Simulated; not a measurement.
Defect: La-vacancy pair (La on one host Ce site, one O site vacant) in ceria, charge state +1. These are PBE, PAW (plane waves to 420 eV) values and carry that method's errors.

The input:

Input for a build of the program from before 0.2:
```yaml
crystal:
  lattice:
    - [10.92898095, 0.0, 0.0]
    - [0.0, 10.92898095, 0.0]
    - [0.0, 0.0, 10.92898095]
  atoms:
    - { symbol: La, position: [0.0005599, -0.0013441, -0.0010612] }
    - { symbol: Ce, position: [0.0004657, 0.0004817, 0.497924] }
    - { symbol: Ce, position: [-0.0092311, 0.4946063, 0.0082999] }
    - { symbol: Ce, position: [-0.0004241, 0.4986285, 0.4993911] }
    - { symbol: Ce, position: [0.501584, 0.0006216, -0.0011426] }
    - { symbol: Ce, position: [0.5002785, -0.000958, 0.4990124] }
    - { symbol: Ce, position: [0.5003107, 0.4986635, -0.0000659] }
    - { symbol: Ce, position: [0.5015171, 0.4993042, 0.4980134] }
    - { symbol: O, position: [0.1256059, 0.3743434, 0.3746727] }
    - { symbol: O, position: [0.124, 0.3976424, 0.8750983] }
    - { symbol: O, position: [0.125615, 0.8737385, 0.3759723] }
    - { symbol: O, position: [0.1359651, 0.8493016, 0.873513] }
    - { symbol: O, position: [0.6252568, 0.3739841, 0.3747102] }
    - { symbol: O, position: [0.6249778, 0.3748073, 0.8744738] }
    - { symbol: O, position: [0.6253905, 0.8738276, 0.3743025] }
    - { symbol: O, position: [0.6237619, 0.8741711, 0.8741095] }
    - { symbol: O, position: [0.1253517, 0.1240624, 0.3748981] }
    - { symbol: O, position: [0.1300239, 0.1314455, 0.86907] }
    - { symbol: O, position: [0.1249558, 0.6237775, 0.3749724] }
    - { symbol: O, position: [0.6252508, 0.123971, 0.3740667] }
    - { symbol: O, position: [0.6241037, 0.1244971, 0.8739228] }
    - { symbol: O, position: [0.6248524, 0.6237508, 0.3742882] }
    - { symbol: O, position: [0.624913, 0.6241745, 0.8740918] }
    - { symbol: Ce, position: [0.0003047, 0.2481963, 0.25073] }
    - { symbol: Ce, position: [-0.0010641, 0.2498107, 0.748352] }
    - { symbol: Ce, position: [-0.0008336, 0.7499453, 0.2497874] }
    - { symbol: Ce, position: [-0.0085022, 0.7545444, 0.7441744] }
    - { symbol: Ce, position: [0.5003543, 0.2490921, 0.2490907] }
    - { symbol: Ce, position: [0.5015697, 0.2477729, 0.7498569] }
    - { symbol: Ce, position: [0.5017552, 0.7493093, 0.2503967] }
    - { symbol: Ce, position: [0.500263, 0.7502739, 0.7489949] }
    - { symbol: O, position: [0.1307182, 0.1293381, 0.1284452] }
    - { symbol: O, position: [0.125708, 0.1243869, 0.6229076] }
    - { symbol: O, position: [0.1266263, 0.621427, 0.1088494] }
    - { symbol: O, position: [0.1250406, 0.6263963, 0.6474544] }
    - { symbol: O, position: [0.6244566, 0.1240215, 0.1239295] }
    - { symbol: O, position: [0.6250156, 0.1243785, 0.6235709] }
    - { symbol: O, position: [0.6250526, 0.6237547, 0.1240743] }
    - { symbol: O, position: [0.625358, 0.6242312, 0.6242815] }
    - { symbol: O, position: [0.1241451, 0.3743787, 0.1262186] }
    - { symbol: O, position: [0.1260869, 0.3729286, 0.6225832] }
    - { symbol: O, position: [0.1317586, 0.8713136, 0.1312085] }
    - { symbol: O, position: [0.1241599, 0.876199, 0.6224977] }
    - { symbol: O, position: [0.6233129, 0.374894, 0.1240998] }
    - { symbol: O, position: [0.6266093, 0.3749627, 0.6251423] }
    - { symbol: O, position: [0.6260253, 0.8733226, 0.1234662] }
    - { symbol: O, position: [0.6227238, 0.8734656, 0.6243717] }
    - { symbol: Ce, position: [0.2506951, 0.0008996, 0.2508682] }
    - { symbol: Ce, position: [0.2514798, 0.0000253, 0.7478688] }
    - { symbol: Ce, position: [0.2506448, 0.4988044, 0.2495103] }
    - { symbol: Ce, position: [0.260811, 0.4901162, 0.7380805] }
    - { symbol: Ce, position: [0.7502909, -0.0005591, 0.2491606] }
    - { symbol: Ce, position: [0.7484421, 0.0009195, 0.7489091] }
    - { symbol: Ce, position: [0.7490296, 0.499268, 0.2504205] }
    - { symbol: Ce, position: [0.7501465, 0.4987012, 0.7489466] }
    - { symbol: O, position: [0.3742299, 0.3758109, 0.1235816] }
    - { symbol: O, position: [0.3767427, 0.3724417, 0.6225842] }
    - { symbol: O, position: [0.378482, 0.8763772, 0.1258061] }
    - { symbol: O, position: [0.3739061, 0.8733414, 0.6249101] }
    - { symbol: O, position: [0.873507, 0.3736033, 0.1259631] }
    - { symbol: O, position: [0.8757926, 0.3752949, 0.6250574] }
    - { symbol: O, position: [0.8718823, 0.8679534, 0.1277615] }
    - { symbol: O, position: [0.8729281, 0.8758979, 0.6211016] }
    - { symbol: O, position: [0.3762777, 0.1263148, 0.1237737] }
    - { symbol: O, position: [0.3746905, 0.1221558, 0.6250083] }
    - { symbol: O, position: [0.3771107, 0.6251212, 0.1263941] }
    - { symbol: O, position: [0.3770492, 0.6230641, 0.623031] }
    - { symbol: O, position: [0.8712548, 0.1272851, 0.1286314] }
    - { symbol: O, position: [0.8760529, 0.1259175, 0.6236398] }
    - { symbol: O, position: [0.8735753, 0.6219708, 0.1260213] }
    - { symbol: O, position: [0.8737276, 0.6246797, 0.6224958] }
    - { symbol: Ce, position: [0.2512677, 0.24996, 0.0004941] }
    - { symbol: Ce, position: [0.2495995, 0.2478829, 0.49783] }
    - { symbol: Ce, position: [0.2584421, 0.7551995, 0.0103435] }
    - { symbol: Ce, position: [0.2505307, 0.7501915, 0.4993849] }
    - { symbol: Ce, position: [0.7487807, 0.2482721, -0.0007926] }
    - { symbol: Ce, position: [0.7504494, 0.2490062, 0.4993538] }
    - { symbol: Ce, position: [0.7498849, 0.7499092, 0.0003505] }
    - { symbol: Ce, position: [0.7489212, 0.7491397, 0.4978153] }
    - { symbol: O, position: [0.3755617, 0.1245354, 0.3746713] }
    - { symbol: O, position: [0.3760601, 0.1241568, 0.8741039] }
    - { symbol: O, position: [0.3747461, 0.6242584, 0.3747865] }
    - { symbol: O, position: [0.3514516, 0.6258482, 0.8733272] }
    - { symbol: O, position: [0.8752921, 0.1244292, 0.3753932] }
    - { symbol: O, position: [0.870594, 0.1290934, 0.8691799] }
    - { symbol: O, position: [0.8749035, 0.6242293, 0.3745497] }
    - { symbol: O, position: [0.8957884, 0.6228015, 0.8710225] }
    - { symbol: O, position: [0.3749993, 0.3752129, 0.3728084] }
    - { symbol: O, position: [0.3771031, 0.3727674, 0.8731864] }
    - { symbol: O, position: [0.3753074, 0.873558, 0.3758109] }
    - { symbol: O, position: [0.3770932, 0.8759756, 0.8746366] }
    - { symbol: O, position: [0.8759371, 0.3752429, 0.3761058] }
    - { symbol: O, position: [0.8735162, 0.3741452, 0.8751852] }
    - { symbol: O, position: [0.876234, 0.8737041, 0.3734812] }
    - { symbol: O, position: [0.8684277, 0.8710831, 0.8678936] }
  symmetry: { detect: false }
basis:
  ecutwfc: 420
  ecutrho_ratio: 4
  xc_grid: 2
kpoints:
  mp_grid: { grid: [1, 1, 1], shift: [0.25, 0.25, 0.25] }
hamiltonian:
  xc: pbe
  dispersion: none
  pseudopotentials: { kind: paw }
total_charge: 1
scf:
  occupations: { method: fermi_dirac, width: 0.01 }
  n_bands: 407
  lower_state_search: "off"
relax:
  f_tol: 0.025
  max_steps: 70
  adjacent_minimum: "off"
  escape_saddle: false
output:
  forces: true
```

What the program printed (shortened: later set-up and iteration lines, positions, band rows cut):

```
Relaxation: its limit of steps is 70 (relax.max_steps)
WARN dft: RAYON_NUM_THREADS=8 ignored (pool sized by the plan → 8); use --threads N
Pseudopotentials: kind: paw
Pseudopotential: La, paw, valence charge 11
Pseudopotential: Ce, paw, valence charge 12
Pseudopotential: O, paw, valence charge 6
Functional definition: PBE
Crystal: 95 atoms, lattice volume = 1305.386 Å³
Basis set: ecut = 420 eV, 25533 PW (Γ), exchange–correlation on 150×150×150 points (8 copies of the dense FFT grid, shifted against one another)
Bands: 407, of which v1, the nominal top of the filled ones, is band 380 counted from 1 (379 counted from 0)
Symmetry: 1 space group operations
k-points: 1
Initial density: superposition of atomic densities (neutral atoms scaled as one to the charged cell's electrons …
Initial wavefunctions: pseudopotential atomic-orbital guess
Eigensolver: davidson
Functional: x = pbe(κ = 0.804, μ = 0.2195149727645171), c = pbe(β = 0.06672455060314922)
SCF iter   1: F=—  HF=-246024.819140 eV  |F-HF|=—  |Δ(HF+E_count)|=         —  Δρ=7.23e-3  dr2=5.95e-1  ethr=1.77e-3  ⟨swp⟩=5.0  Hψ=1865  notcnv=0
all-band conjugate gradients solve this SCF's bands
preconditioner: auto → Resta (q_TF=auto, 2.493 Å⁻¹)
SCF iter   2: F=—  HF=-246024.918346 eV  |F-HF|=—  |Δ(HF+E_count)|=   9.92e-2  Δρ=8.77e-3  dr2=1.14e0  ethr=7.83e-5  ⟨swp⟩=8.0  Hψ=998  notcnv=0
SCF iter   3: F=—  HF=-246024.821794 eV  |F-HF|=—  |Δ(HF+E_count)|=   9.66e-2  Δρ=2.29e-3  dr2=5.59e-2  ethr=7.83e-5  ⟨swp⟩=11.0  Hψ=774  notcnv=0  defer=3
SCF iter   4: F=—  HF=-246024.847336 eV  |F-HF|=—  |Δ(HF+E_count)|=   2.55e-2  Δρ=9.03e-4  dr2=1.33e-2  ethr=7.35e-6  ⟨swp⟩=5.0  Hψ=777  notcnv=0
SCF iter   5: F=—  HF=-246024.845360 eV  |F-HF|=—  |Δ(HF+E_count)|=   1.98e-3  Δρ=6.43e-4  dr2=7.52e-3  ethr=1.74e-6  ⟨swp⟩=11.0  Hψ=927  notcnv=0  defer=4
SCF iter   6: F=—  HF=-246024.846075 eV  |F-HF|=—  |Δ(HF+E_count)|=   7.14e-4  Δρ=3.12e-4  dr2=1.89e-3  ethr=9.89e-7  ⟨swp⟩=6.0  Hψ=755  notcnv=0
SCF iter   7: F=—  HF=-246024.847358 eV  |F-HF|=—  |Δ(HF+E_count)|=   1.28e-3  Δρ=1.56e-4  dr2=3.10e-4  ethr=2.48e-7  ⟨swp⟩=11.0  Hψ=713  notcnv=0  defer=1
SCF iter   8: F=—  HF=-246024.847614 eV  |F-HF|=—  |Δ(HF+E_count)|=   2.56e-4  Δρ=7.68e-5  dr2=7.14e-5  ethr=4.08e-8  ⟨swp⟩=4.0  Hψ=840  notcnv=0
SCF iter   9: F=—  HF=-246024.847639 eV  |F-HF|=—  |Δ(HF+E_count)|=   2.50e-5  Δρ=4.11e-5  dr2=1.72e-5  ethr=9.39e-9  ⟨swp⟩=2.0  Hψ=787  notcnv=0
SCF iter  10: F=-246024.847660 eV  HF=-246024.847656 eV  |F-HF|=4.23e-6  |Δ(HF+E_count)|=   1.66e-5  Δρ=2.26e-5  dr2=5.25e-6  ethr=2.06e-9  ⟨swp⟩=4.0  Hψ=1252  notcnv=0
SCF 1 converged in 10 iterations: F = -246024.847660 eV  dr2 = 5.25e-6
relax step   1: F+E_penalty+E_count = -246024.84766004 eV  Δ(F+E_penalty+E_count) = +0.000e0 eV  max|allowed force component| = 7.012e-1 eV/Å  Δτ_max = 0.0000 Å  (10 SCF iters, dr2 threshold 1.56e-5 eV, accepted)
density extrapolation: transplant  |δρ|_rms = 5.175e-2 e/Å³  SAD shift = 7.768e-2 e/Å³
SCF 2 converged in 9 iterations: F = -246024.705211 eV  dr2 = 2.10e-5
relax step   2: F+E_penalty+E_count = -246024.70521140 eV  Δ(F+E_penalty+E_count) = +1.424e-1 eV  max|allowed force component| = 8.398e-1 eV/Å  Δτ_max = 0.1522 Å  (9 SCF iters, dr2 threshold 3.07e-5 eV, rejected (line search))
density extrapolation: transplant  |δρ|_rms = 5.172e-2 e/Å³  SAD shift = 5.359e-2 e/Å³
SCF 3 converged in 13 iterations: F = -246024.992818 eV  dr2 = 3.55e-8
relax step   3: F+E_penalty+E_count = -246024.99281788 eV  Δ(F+E_penalty+E_count) = -1.452e-1 eV  max|allowed force component| = 1.086e-1 eV/Å  Δτ_max = 0.0761 Å  (13 SCF iters, accepted)
density extrapolation: transplant  |δρ|_rms = 5.173e-2 e/Å³  SAD shift = 1.067e-2 e/Å³
SCF 4 converged in 9 iterations: F = -246024.997951 eV  dr2 = 4.99e-7
relax step   4: F+E_penalty+E_count = -246024.99795059 eV  Δ(F+E_penalty+E_count) = -5.133e-3 eV  max|allowed force component| = 1.149e-2 eV/Å  Δτ_max = 0.0186 Å  (9 SCF iters, dr2 threshold 7.37e-7 eV, accepted)
SCF 5 converged in 3 iterations: F = -246024.997951 eV  dr2 = 5.82e-8
relax step   5: F+E_penalty+E_count = -246024.99795094 eV  Δ(F+E_penalty+E_count) = -3.541e-7 eV  max|allowed force component| = 1.153e-2 eV/Å  Δτ_max = 0.0000 Å  (3 SCF iters, accepted)
SCF converged after 3 iterations
Stability not checked (too_few_readings)
Free energy (F): -246024.997951 eV
Harris-Foulkes:  -246024.997951 eV  (|F-HF|=3.93e-8)
Internal energy: -246024.997951 eV  (E = F + TS)
E sigma→0 (E₀):  -246024.997951 eV
Fermi energy:    11.576220 eV
--- Per-component energies (eV) ---
  E_band       = 578.393523
  E_kinetic    = 23226.785532
  E_local      = -30397.868630  (includes V_loc(G=0)·N_el)
  E_nonlocal   = 1132.687874
  E_hartree    = 10839.644881
  E_xc         = -11964.867627
  E_vxc        = -14085.032547  (∫ρ·V_xc dr)
  E_paw        = -184938.351606  (= ΣΔE_a)
  E_vpaw       = -977.622561  (= ΣTr[D̂ρ^β])
  E_aug_tail   = 0.151727  (compensation charges beyond the density's cutoff)
  E_ewald      = -53923.180102
  E_smearing   = -0.000000  (= −TS)
  E_closure    = 0.000000  (closes the sum)
  E_deformation_potential = 21.840736  (in the stress; not in F)
  Σ components = -246024.997951   (vs F -246024.997951, Δ=0.00e0)
  [band-id]    e_kinetic+e_local+e_nonlocal+2·e_hartree+e_vxc+e_vpaw+e_augmentation_tail = 578.391158   (vs E_band 578.393523, Δ=-2.36e-3)
--- Forces (eV/Å), atoms counted from 1 ---
  atom   1  La     0.00508449     0.00428254    -0.00378100
  atom   2  Ce    -0.00165999     0.00253628    -0.00050018
  atom   3  Ce     0.00251889    -0.00318790    -0.00377039
  atom   4  Ce     0.00028314     0.00054176    -0.00125902
  atom   5  Ce    -0.00094575     0.00197150     0.00125191
  atom   6  Ce     0.00124071    -0.00023970     0.00030070
  atom   7  Ce     0.00108457     0.00025177    -0.00065858
  atom   8  Ce     0.00040866    -0.00006732    -0.00058921
  atom   9  O     -0.00058819    -0.00064148     0.00095813
  atom  10  O      0.00155083     0.00242491    -0.00206924
  atom  11  O     -0.00111857    -0.00077039     0.00098855
  atom  12  O     -0.00359156    -0.00550189    -0.00224133
  atom  13  O     -0.00051877     0.00093880     0.00029495
  atom  14  O     -0.00095132     0.00046576     0.00134662
  atom  15  O     -0.00075053    -0.00000999    -0.00039822
  atom  16  O     -0.00150280    -0.00248748     0.00035495
  atom  17  O      0.00039168    -0.00003897     0.00176128
  atom  18  O      0.00015521     0.00147384     0.00009292
  atom  19  O     -0.00091710     0.00206876     0.00049504
  atom  20  O      0.00010908    -0.00088770     0.00109285
  atom  21  O     -0.00052860     0.00017632     0.00027717
  atom  22  O     -0.00057535     0.00033788    -0.00124937
  atom  23  O      0.00067546     0.00088233     0.00019840
  atom  24  Ce    -0.00174699    -0.00151286    -0.00166721
  atom  25  Ce    -0.00238957     0.00252239     0.00123258
  atom  26  Ce     0.00040875    -0.00263440    -0.00179932
  atom  27  Ce     0.00792481     0.00648867     0.00224554
  atom  28  Ce     0.00058959     0.00264455    -0.00024124
  atom  29  Ce     0.00229382    -0.00002452    -0.00170877
  atom  30  Ce    -0.00044861    -0.00179933     0.00260380
  atom  31  Ce    -0.00040356    -0.00248971    -0.00008309
  atom  32  O      0.00231136     0.00214240    -0.00002783
  atom  33  O     -0.00044256     0.00030054    -0.00113034
  atom  34  O     -0.00127903     0.00330754     0.00105420
  atom  35  O      0.00097553    -0.00292508    -0.00514559
  atom  36  O     -0.00037268    -0.00067468     0.00003047
  atom  37  O     -0.00170609     0.00023460     0.00176455
  atom  38  O      0.00006943     0.00076663    -0.00167623
  atom  39  O      0.00027807     0.00097244     0.00203401
  atom  40  O     -0.00009217     0.00033320     0.00203736
  atom  41  O      0.00124027     0.00160777    -0.00231985
  atom  42  O      0.00002264    -0.00469182     0.00426645
  atom  43  O     -0.00010470    -0.00103356    -0.00233229
  atom  44  O      0.00032727     0.00120017    -0.00153659
  atom  45  O     -0.00167701    -0.00186406    -0.00082651
  atom  46  O     -0.00121324    -0.00083573    -0.00129433
  atom  47  O      0.00263094    -0.00028987    -0.00093455
  atom  48  Ce     0.00124206     0.00160175     0.00069874
  atom  49  Ce     0.00257865    -0.00484958    -0.00174962
  atom  50  Ce     0.00280100    -0.00204973    -0.00051602
  atom  51  Ce    -0.01152626     0.00084281     0.00965160
  atom  52  Ce    -0.00038684     0.00069064    -0.00084114
  atom  53  Ce    -0.00389917     0.00467095    -0.00215415
  atom  54  Ce    -0.00066024    -0.00087314     0.00175037
  atom  55  Ce     0.00037602    -0.00183263    -0.00213473
  atom  56  O      0.00175977    -0.00055961    -0.00122094
  atom  57  O      0.00106398    -0.00050564    -0.00094163
  atom  58  O     -0.00075692    -0.00048925    -0.00199163
  atom  59  O      0.00127881     0.00031936    -0.00049852
  atom  60  O     -0.00002099    -0.00084994    -0.00029278
  atom  61  O      0.00145072     0.00060707    -0.00148030
  atom  62  O     -0.00253509    -0.00194006     0.00246124
  atom  63  O     -0.00103469    -0.00098196     0.00093899
  atom  64  O      0.00012774     0.00013337     0.00005469
  atom  65  O     -0.00024319     0.00080272    -0.00141501
  atom  66  O     -0.00009111    -0.00168411    -0.00163998
  atom  67  O     -0.00090117    -0.00042030     0.00238946
  atom  68  O     -0.00330228    -0.00133722     0.00118501
  atom  69  O      0.00005534    -0.00020994    -0.00100689
  atom  70  O      0.00035812     0.00251436    -0.00261780
  atom  71  O     -0.00058009     0.00119033     0.00240049
  atom  72  Ce     0.00096895     0.00128577     0.00146110
  atom  73  Ce     0.00283491     0.00005453    -0.00278413
  atom  74  Ce    -0.00470718     0.00450595    -0.00020587
  atom  75  Ce     0.00214538    -0.00130887    -0.00075923
  atom  76  Ce     0.00092849    -0.00325986     0.00136000
  atom  77  Ce    -0.00101449     0.00222399    -0.00013757
  atom  78  Ce    -0.00112082    -0.00189928     0.00187997
  atom  79  Ce    -0.00265049    -0.00146867    -0.00014714
  atom  80  O     -0.00161157    -0.00030061     0.00071701
  atom  81  O      0.00075705    -0.00087610    -0.00015684
  atom  82  O     -0.00044340     0.00046148     0.00033861
  atom  83  O      0.00603992     0.00102145    -0.00062927
  atom  84  O      0.00156778    -0.00083225    -0.00072057
  atom  85  O      0.00118239     0.00155227    -0.00129688
  atom  86  O      0.00288655     0.00131562     0.00085347
  atom  87  O     -0.00629927     0.00043086     0.00247785
  atom  88  O      0.00107163    -0.00106619     0.00114413
  atom  89  O      0.00246188     0.00240782     0.00037806
  atom  90  O     -0.00027488     0.00013163     0.00047547
  atom  91  O      0.00449432     0.00167349     0.00209668
  atom  92  O      0.00117590    -0.00017238     0.00030481
  atom  93  O     -0.00391996     0.00315471     0.00033682
  atom  94  O      0.00090707    -0.00141707     0.00262768
  atom  95  O     -0.00156882    -0.00866967     0.00186363
  max |Σ_I F_I| component: 5.06e-5 eV/Å
--- Band table ---
  band table: none
--- Relaxed structure (5 steps of the walk, 4 accepted, 0 SCFs on fresh bases) ---
  F+E_penalty+E_count = -246024.99795094 eV   max|allowed force component| = 1.153e-2 eV/Å
```
